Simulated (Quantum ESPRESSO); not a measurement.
# NaFeO3: the choice of form of the Hubbard term

How much do the magnetic results of NaFeO3 hang on the form of the Hubbard term?

Main program and level: Quantum ESPRESSO 7.5; PBE with U = 4.5 eV on Fe d (atomic projectors); plane waves with GBRV 1.5 PBE potentials, no spin-orbit coupling (settings of the first rung).

## 1. The structure

It takes space group Pm-3m (No. 221, cubic). The conventional cell has a = 3.830 Å, b = 3.830 Å, c = 3.830 Å, α = 90.00°, β = 90.00°, γ = 90.00°. Nearest to Na lie 12 O at 2.71 Å. Nearest to Fe lie 6 O at 1.92 Å. Nearest to O lie 2 Fe at 1.92 Å and 4 Na at 2.71 Å. Farther neighbours and most contacts between anions are not listed.

The cell comes from Materials Project 2023-11-01, a database of computed structures, and need not be the stable phase.

## 2. Rung 1, start ferro +

File pw.in:

```
&CONTROL
  calculation = 'scf'
  prefix = 'pwscf'
  outdir = './tmp'
  pseudo_dir = './pseudo'
  disk_io = 'nowf'
/
&SYSTEM
  ibrav = 0
  celldm(1) = 8
  nat = 5
  ntyp = 3
  ecutwfc = 40
  ecutrho = 280
  nbnd = 33
  occupations = 'smearing'
  smearing = 'fd'
  degauss = 0.00734986
  nspin = 2
  starting_magnetization(1) = 0
  starting_magnetization(2) = 0.25
  starting_magnetization(3) = 0
/
&ELECTRONS
  conv_thr = 1d-08
  electron_maxstep = 150
  mixing_beta = 0.3
/
ATOMIC_SPECIES
Na     22.9898 na_pbe_v1.5.uspp.F.UPF
Fe     55.8450 fe_pbe_v1.5.uspp.F.UPF
O      15.9990 o_pbe_v1.2.uspp.F.UPF
CELL_PARAMETERS alat
   0.9048200019478    0.0000000000000    0.0000000000000
   0.0000000000000    0.9048200019478    0.0000000000000
   0.0000000000000    0.0000000000000    0.9048200019478
ATOMIC_POSITIONS crystal
Na      0.0000000000    0.0000000000    0.0000000000
Fe      0.5000000000    0.5000000000    0.5000000000
O       0.5000000000    0.5000000000    0.0000000000
O       0.5000000000    0.0000000000    0.5000000000
O       0.0000000000    0.5000000000    0.5000000000
K_POINTS automatic
6 6 6 0 0 0
HUBBARD {atomic}
U Fe-3d 4.5000
```

Command:

```bash
OMP_NUM_THREADS=1 mpirun -n 2 pw.x -nk 2 -in pw.in > pw.out
```

Log:

```text
Program PWSCF v.7.5 starts

     Message from routine setup:
     using ibrav=0 with symmetry is DISCOURAGED, use correct ibrav instead

     K-points division:     npool     =       2
     Subspace diagonalization in iterative solution of the eigenvalue problem:

     bravais-lattice index     =            0
     lattice parameter (alat)  =       8.0000  a.u.
     unit-cell volume          =     379.2770 (a.u.)^3
     number of atoms/cell      =            5
     number of atomic types    =            3
     number of electrons       =        43.00
     number of Kohn-Sham states=           33
     kinetic-energy cutoff     =      40.0000  Ry
     charge density cutoff     =     280.0000  Ry
     scf convergence threshold =      1.0E-08
     mixing beta               =       0.3000
     number of iterations used =            8  plain     mixing
     Exchange-correlation= SLA  PW   PBE  PBE
                           (   1   4   3   4   0   0   0)
     Hubbard projectors: atomic
     Hubbard parameters of DFT+U (Dudarev formulation) in eV:
     U(Fe-3d) =  4.5000

     Internal variables: lda_plus_u =T, lda_plus_u_kind = 0

     Internal variables: orbital_resolved =F, hub_pot_fix =F, apply_U = F

     celldm(1)=   8.000000  celldm(2)=   0.000000  celldm(3)=   0.000000
     celldm(4)=   0.000000  celldm(5)=   0.000000  celldm(6)=   0.000000

     crystal axes: (cart. coord. in units of alat)
               a(1) = (   0.904820   0.000000   0.000000 )
               a(2) = (   0.000000   0.904820   0.000000 )
               a(3) = (   0.000000   0.000000   0.904820 )

     reciprocal axes: (cart. coord. in units 2 pi/alat)
               b(1) = (  1.105192  0.000000  0.000000 )
               b(2) = (  0.000000  1.105192  0.000000 )
               b(3) = (  0.000000  0.000000  1.105192 )

     PseudoPot. # 1 for Na read from file:
     na_pbe_v1.5.uspp.F.UPF
     Pseudo is Ultrasoft, Zval =  9.0

     PseudoPot. # 2 for Fe read from file:
     fe_pbe_v1.5.uspp.F.UPF
     Pseudo is Ultrasoft + core correction, Zval = 16.0

     PseudoPot. # 3 for O  read from file:
     o_pbe_v1.2.uspp.F.UPF
     Pseudo is Ultrasoft + core correction, Zval =  6.0

     atomic species   valence    mass     pseudopotential
     Na                9.00    22.98980     Na( 1.00)
     Fe               16.00    55.84500     Fe( 1.00)
     O                 6.00    15.99900     O ( 1.00)

     Starting magnetic structure
     atomic species   magnetization
     Na              0.000
     Fe              0.250
     O               0.000

     48 Sym. Ops., with inversion, found

   Cartesian axes

     site n.     atom                  positions (alat units)
         1        Na     tau(   1) = (   0.0000000   0.0000000   0.0000000  )
         2        Fe     tau(   2) = (   0.4524100   0.4524100   0.4524100  )
         3        O      tau(   3) = (   0.4524100   0.4524100   0.0000000  )
         4        O      tau(   4) = (   0.4524100   0.0000000   0.4524100  )
         5        O      tau(   5) = (   0.0000000   0.4524100   0.4524100  )

     number of k points=    20  Fermi-Dirac smearing, width (Ry)=  0.0073
                       cart. coord. in units 2pi/alat
        k(    1) = (   0.0000000   0.0000000   0.0000000), wk =   0.0046296
        k(    2) = (   0.0000000   0.0000000   0.1841987), wk =   0.0277778
        k(    3) = (   0.0000000   0.0000000   0.3683974), wk =   0.0277778
        k(    4) = (   0.0000000   0.0000000  -0.5525961), wk =   0.0138889
        k(    5) = (   0.0000000   0.1841987   0.1841987), wk =   0.0555556
        [... 15 further k-points ...]

     Dense  grid:    30047 G-vectors     FFT dimensions: (  40,  40,  40)

     Smooth grid:    13037 G-vectors     FFT dimensions: (  30,  30,  30)

     Check: negative core charge=   -0.000024
     Generating pointlists ...
     new r_m :   0.2639 (alat units)  2.1114 (a.u.) for type    1
     new r_m :   0.1866 (alat units)  1.4930 (a.u.) for type    2
     new r_m :   0.1866 (alat units)  1.4930 (a.u.) for type    3

     Initial potential from superposition of free atoms

     starting charge      41.9937, renormalised to      43.0000

     STARTING HUBBARD OCCUPATIONS:

     =================== HUBBARD OCCUPATIONS ===================
     ------------------------ ATOM    2 ------------------------
     Tr[ns(  2)] (up, down, total) =   5.00000  0.00000  5.00000
     Atomic magnetic moment for atom   2 =   5.00000
     [... lines left out ...]
     Number of occupied Hubbard levels =    5.0000

     Atomic wfc used for Hubbard projectors are NOT orthogonalized

     Starting wfcs are   30 randomized atomic wfcs +    3 random wfcs

     Self-consistent Calculation

     iteration #  1     ecut=    40.00 Ry     beta= 0.30
     Davidson diagonalization with overlap
     ethr =  1.00E-02,  avg # of iterations =  5.5

     =================== HUBBARD OCCUPATIONS ===================
     ------------------------ ATOM    2 ------------------------
     Tr[ns(  2)] (up, down, total) =   4.43618  0.66749  5.10367
     Atomic magnetic moment for atom   2 =   3.76869
     [... lines left out ...]
     Number of occupied Hubbard levels =    5.1037

     total energy              =    -441.90861791 Ry
     estimated scf accuracy    <       1.47426839 Ry

     total magnetization       =     3.28 Bohr mag/cell
     absolute magnetization    =     4.29 Bohr mag/cell

     iteration #  2     ecut=    40.00 Ry     beta= 0.30
     Davidson diagonalization with overlap
     ethr =  3.43E-03,  avg # of iterations =  2.0

     total energy              =    -441.77994612 Ry
     estimated scf accuracy    <       5.40054037 Ry

     total magnetization       =     2.54 Bohr mag/cell
     absolute magnetization    =     2.57 Bohr mag/cell

     [... further iterations left out ...]

     iteration # 15     ecut=    40.00 Ry     beta= 0.30
     Davidson diagonalization with overlap
     ethr =  8.74E-10,  avg # of iterations =  2.2

     total energy              =    -442.34889732 Ry
     estimated scf accuracy    <       0.00000013 Ry

     total magnetization       =     4.69 Bohr mag/cell
     absolute magnetization    =     4.85 Bohr mag/cell

     iteration # 16     ecut=    40.00 Ry     beta= 0.30
     Davidson diagonalization with overlap
     ethr =  3.12E-10,  avg # of iterations =  2.0

     Magnetic moment per site  (integrated on atomic sphere of radius R)
     atom   1 (R=0.264)  charge=  8.0805  magn=  0.0002
     atom   2 (R=0.187)  charge= 12.7921  magn=  3.3483
     atom   3 (R=0.187)  charge=  5.1835  magn=  0.3069
     atom   4 (R=0.187)  charge=  5.1835  magn=  0.3069
     atom   5 (R=0.187)  charge=  5.1835  magn=  0.3069

     End of self-consistent calculation

     =================== HUBBARD OCCUPATIONS ===================
     ------------------------ ATOM    2 ------------------------
     Tr[ns(  2)] (up, down, total) =   4.78297  1.36691  6.14988
     Atomic magnetic moment for atom   2 =   3.41606
     [... lines left out ...]
     Number of occupied Hubbard levels =    6.1499

     [... lines left out ...]
     the Fermi energy is     5.8846 ev

!    total energy              =    -442.34889750 Ry
     estimated scf accuracy    <          3.2E-09 Ry
     smearing contrib. (-TS)   =      -0.00596176 Ry
     internal energy E=F+TS    =    -442.34293575 Ry

     The total energy is F=E-TS. E is the sum of the following terms:
     one-electron contribution =    -274.10910500 Ry
     hartree contribution      =     154.21393137 Ry
     xc contribution           =     -65.21632696 Ry
     ewald contribution        =    -257.42324004 Ry
     Hubbard energy            =       0.19180487 Ry

     total magnetization       =     4.69 Bohr mag/cell
     absolute magnetization    =     4.85 Bohr mag/cell

     convergence has been achieved in  16 iterations

=------------------------------------------------------------------------------=
   JOB DONE.
=------------------------------------------------------------------------------=
```

Run time: 29 s. Hardware: 2 MPI ranks of Arm Neoverse V1, shared host; peak memory 0.25 GiB; 58 s of CPU time.

Spin moment in the atom's sphere by atom:

```tsv
atom	spin moment in the atom's sphere (μB)
Na1	0.00
Fe2	3.35
O3	0.31
O4	0.31
O5	0.31
```

Numbers from this step:

| Item | Value |
| --- | --- |
| magnetization | 4.693 μB |
| final state | ferromagnetic |

## 3. Rung 2, start ferro +

Edit pw.in of step 2 so:

```diff
@@ -44,3 +44,3 @@
 6 6 6 0 0 0
-HUBBARD {atomic}
+HUBBARD {norm-atomic}
 U Fe-3d 4.5000
```

Log:

```text
     [... lines left out ...]
Program PWSCF v.7.5 starts
     [... lines left out ...]
     number of atoms/cell      =            5
     [... lines left out ...]
     number of electrons       =        43.00
     number of Kohn-Sham states=           33
     kinetic-energy cutoff     =      40.0000  Ry
     charge density cutoff     =     280.0000  Ry
     scf convergence threshold =      1.0E-08
     [... lines left out ...]
     48 Sym. Ops., with inversion, found
     [... lines left out ...]
     number of k points=    20  Fermi-Dirac smearing, width (Ry)=  0.0073
     [... lines left out ...]
     iteration # 16     ecut=    40.00 Ry     beta= 0.30
     [... lines left out ...]
     Magnetic moment per site  (integrated on atomic sphere of radius R)
     atom   1 (R=0.264)  charge=  8.0805  magn=  0.0002
     atom   2 (R=0.187)  charge= 12.7921  magn=  3.3475
     atom   3 (R=0.187)  charge=  5.1835  magn=  0.3066
     atom   4 (R=0.187)  charge=  5.1835  magn=  0.3066
     atom   5 (R=0.187)  charge=  5.1835  magn=  0.3066
     [... lines left out ...]
     Tr[ns(  2)] (up, down, total) =   4.77577  1.36629  6.14206
     [... lines left out ...]
     the Fermi energy is     5.8851 ev
!    total energy              =    -442.34797454 Ry
     estimated scf accuracy    <          4.3E-09 Ry
     smearing contrib. (-TS)   =      -0.00595928 Ry
     [... lines left out ...]
     total magnetization       =     4.69 Bohr mag/cell
     absolute magnetization    =     4.85 Bohr mag/cell
     convergence has been achieved in  16 iterations
```

Run time: 30 s. Hardware: 2 MPI ranks; peak memory 0.3 GiB; 59 s of CPU time.

Spin moment in the atom's sphere by atom:

```tsv
atom	spin moment in the atom's sphere (μB)
Na1	0.00
Fe2	3.35
O3	0.31
O4	0.31
O5	0.31
```

Numbers from this step:

- magnetization: 4.691 μB
- final state: ferromagnetic

## 4. Rung 3, start ferro +

Edit pw.in of step 3 so:

```diff
@@ -44,3 +44,3 @@
 6 6 6 0 0 0
-HUBBARD {norm-atomic}
+HUBBARD {ortho-atomic}
 U Fe-3d 4.5000
```

Log:

```text
     [... lines left out ...]
Program PWSCF v.7.5 starts
     [... lines left out ...]
     number of atoms/cell      =            5
     [... lines left out ...]
     number of electrons       =        43.00
     number of Kohn-Sham states=           33
     kinetic-energy cutoff     =      40.0000  Ry
     charge density cutoff     =     280.0000  Ry
     scf convergence threshold =      1.0E-08
     [... lines left out ...]
     48 Sym. Ops., with inversion, found
     [... lines left out ...]
     number of k points=    20  Fermi-Dirac smearing, width (Ry)=  0.0073
     [... lines left out ...]
     iteration # 16     ecut=    40.00 Ry     beta= 0.30
     [... lines left out ...]
     Magnetic moment per site  (integrated on atomic sphere of radius R)
     atom   1 (R=0.264)  charge=  8.0807  magn=  0.0001
     atom   2 (R=0.187)  charge= 12.7833  magn=  3.4198
     atom   3 (R=0.187)  charge=  5.1863  magn=  0.3130
     atom   4 (R=0.187)  charge=  5.1863  magn=  0.3130
     atom   5 (R=0.187)  charge=  5.1863  magn=  0.3130
     [... lines left out ...]
     Tr[ns(  2)] (up, down, total) =   4.71622  1.02640  5.74262
     [... lines left out ...]
     the Fermi energy is     5.8753 ev
!    total energy              =    -442.36054729 Ry
     estimated scf accuracy    <          3.3E-09 Ry
     smearing contrib. (-TS)   =      -0.00618812 Ry
     [... lines left out ...]
     total magnetization       =     4.79 Bohr mag/cell
     absolute magnetization    =     4.96 Bohr mag/cell
     convergence has been achieved in  16 iterations
```

Wall time 29 s (2 MPI ranks); peak memory 0.3 GiB.

This step gave:

- magnetization: 4.795 μB
- final state: ferromagnetic
- largest moment: 3.420 μB

## 5. Rung 4, start ferro +

Edit pw.in of step 4 so:

```diff
@@ -44,3 +44,4 @@
 6 6 6 0 0 0
-HUBBARD {ortho-atomic}
-U Fe-3d 4.5000
+HUBBARD {atomic}
+U Fe-3d 5.4000
+J0 Fe-3d 0.9000
```

Log:

```text
     [... lines left out ...]
Program PWSCF v.7.5 starts
     [... lines left out ...]
     number of atoms/cell      =            5
     [... lines left out ...]
     number of electrons       =        43.00
     number of Kohn-Sham states=           33
     kinetic-energy cutoff     =      40.0000  Ry
     charge density cutoff     =     280.0000  Ry
     scf convergence threshold =      1.0E-08
     [... lines left out ...]
     48 Sym. Ops., with inversion, found
     [... lines left out ...]
     number of k points=    20  Fermi-Dirac smearing, width (Ry)=  0.0073
     [... lines left out ...]
     iteration # 20     ecut=    40.00 Ry     beta= 0.30
     [... lines left out ...]
     Magnetic moment per site  (integrated on atomic sphere of radius R)
     atom   1 (R=0.264)  charge=  8.0823  magn= -0.0001
     atom   2 (R=0.187)  charge= 12.7398  magn=  3.5673
     atom   3 (R=0.187)  charge=  5.1969  magn=  0.2506
     atom   4 (R=0.187)  charge=  5.1969  magn=  0.2506
     atom   5 (R=0.187)  charge=  5.1969  magn=  0.2506
     [... lines left out ...]
     Tr[ns(  2)] (up, down, total) =   4.83240  1.17029  6.00269
     [... lines left out ...]
     the Fermi energy is     5.9038 ev
!    total energy              =    -442.26961673 Ry
     estimated scf accuracy    <          4.5E-09 Ry
     smearing contrib. (-TS)   =      -0.00664903 Ry
     [... lines left out ...]
     total magnetization       =     4.75 Bohr mag/cell
     absolute magnetization    =     4.94 Bohr mag/cell
     convergence has been achieved in  20 iterations
```

Elapsed: 35 s, on 2 MPI ranks; peak memory 0.23 GiB; 70 s of CPU time.

This step gave:

| Quantity | Value |
| --- | --- |
| magnetization | 4.752 μB |
| final state | ferromagnetic |
| largest moment | 3.567 μB |

## 6. Rung 5, start ferro +

Edit pw.in of step 5 so:

```diff
@@ -46,2 +46,2 @@
 U Fe-3d 5.4000
-J0 Fe-3d 0.9000
+J Fe-3d 0.9000
```

Log:

```text
     [... lines left out ...]
Program PWSCF v.7.5 starts
     [... lines left out ...]
     number of atoms/cell      =            5
     [... lines left out ...]
     number of electrons       =        43.00
     number of Kohn-Sham states=           33
     kinetic-energy cutoff     =      40.0000  Ry
     charge density cutoff     =     280.0000  Ry
     scf convergence threshold =      1.0E-08
     [... lines left out ...]
     48 Sym. Ops., with inversion, found
     [... lines left out ...]
     number of k points=    20  Fermi-Dirac smearing, width (Ry)=  0.0073
     [... lines left out ...]
     iteration # 17     ecut=    40.00 Ry     beta= 0.30
     [... lines left out ...]
     Magnetic moment per site  (integrated on atomic sphere of radius R)
     atom   1 (R=0.264)  charge=  8.0806  magn=  0.0000
     atom   2 (R=0.187)  charge= 12.7909  magn=  3.3318
     atom   3 (R=0.187)  charge=  5.1838  magn=  0.3072
     atom   4 (R=0.187)  charge=  5.1838  magn=  0.3072
     atom   5 (R=0.187)  charge=  5.1838  magn=  0.3072
     [... lines left out ...]
     Tr[ns(  2)] (up, down, total) =   4.77477  1.37369  6.14846
     [... lines left out ...]
     the Fermi energy is     5.8885 ev
!    total energy              =    -442.35138724 Ry
     estimated scf accuracy    <          1.8E-09 Ry
     smearing contrib. (-TS)   =      -0.00593452 Ry
     [... lines left out ...]
     total magnetization       =     4.68 Bohr mag/cell
     absolute magnetization    =     4.82 Bohr mag/cell
     convergence has been achieved in  17 iterations
```

Wall time 31 s (2 MPI ranks); peak memory 0.3 GiB.

Numbers from this step:

| Property | Result |
| --- | --- |
| magnetization | 4.676 μB |
| final state | ferromagnetic |
| largest moment | 3.332 μB |

## 7. What a mistake does

As a test, an input with a fault in it is run.

Edit pw.in of step 6 so:

```diff
@@ -9,5 +9,6 @@
   ibrav = 0
-  celldm(1) = 8
   nat = 5
   ntyp = 3
+  lda_plus_u = .true.
+  Hubbard_U(1) = 4.0
   ecutwfc = 40
@@ -25,3 +26,3 @@
   conv_thr = 1d-08
-  electron_maxstep = 150
+  electron_maxstep = 60
   mixing_beta = 0.3
@@ -32,6 +33,6 @@
 O      15.9990 o_pbe_v1.2.uspp.F.UPF
-CELL_PARAMETERS alat
-   0.9048200019478    0.0000000000000    0.0000000000000
-   0.0000000000000    0.9048200019478    0.0000000000000
-   0.0000000000000    0.0000000000000    0.9048200019478
+CELL_PARAMETERS angstrom
+   3.8304810000    0.0000000000    0.0000000000
+   0.0000000000    3.8304810000    0.0000000000
+   0.0000000000    0.0000000000    3.8304810000
 ATOMIC_POSITIONS crystal
@@ -44,4 +45 @@
 6 6 6 0 0 0
-HUBBARD {atomic}
-U Fe-3d 5.4000
-J Fe-3d 0.9000
```

Log:

```text
     [... lines left out ...]
Program PWSCF v.7.5 starts
     [... lines left out ...]
     Error in routine  system_checkin (1):
     DFT+Hubbard input syntax has changed since v7.1
 %%%%%%%%%%%%%%%%%%%%%%%%%%%%%%%%%%%%%%%%%%%%%%%%%%%%%%%%%%%%%%%%%%%%%%%%%%%%%%
     stopping ...
```

The job ended after 0.73 s (2 MPI ranks; peak memory 0.05 GiB).

The run ended with an error.

The program's message: “system_checkin (1): DFT+Hubbard input syntax has changed since v7.1”

The fault put into the input: the old Hubbard keywords.

## 8. Side by side

Ladder, by row:

```tsv
rung	U	state from the first start	moment, first (μB)	CPU time (s)
1	Fe d U 4.5 Dudarev atomic	ferromagnetic	3.348	57.83
2	Fe d U 4.5 Dudarev norm-atomic	ferromagnetic	3.347	58.89
3	Fe d U 4.5 Dudarev ortho-atomic	ferromagnetic	3.42	58.25
4	Fe d U 5.4 J 0.9 with J0 atomic	ferromagnetic	3.567	70.16
5	Fe d U 5.4 J 0.9 Liechtenstein atomic	ferromagnetic	3.332	62.39
```

## 9. What came out

```
range of the largest moment, first start : 3.33 to 3.57 μB
range of CPU time                        : 58 s to 70 s
```

At one U the projectors alone (rungs 1, 2 and 3) move the moment of the first start from 3.347 to 3.420 μB. The last rungs raise U by J and add J in two forms, which give 3.57 and 3.33 μB. Energies are free energies at an electronic temperature of 1160 K, which lowers moments and differences where the moments are itinerant. The smearing term is large for its width, so states at the Fermi level are partly filled: at this level the cell is a metal or has a gap of a few widths at most.

[Logs and program files are shortened in this print: banners, set-up blocks, solver, clock and traceback lines can be left out without a mark of their own.]

[Logs are printed without paths, hosts, clocks, repeated set-up lines and the standing remarks that a program may print on its own settings, such as how far it seeks lower states.]

[Hosts, paths, dates, database ids (printed as entryN), source tags and the programs' standing remarks are cut or masked in the printed files.]

[Where a cell is said to come from a database of computed structures, the database is the Materials Project.]
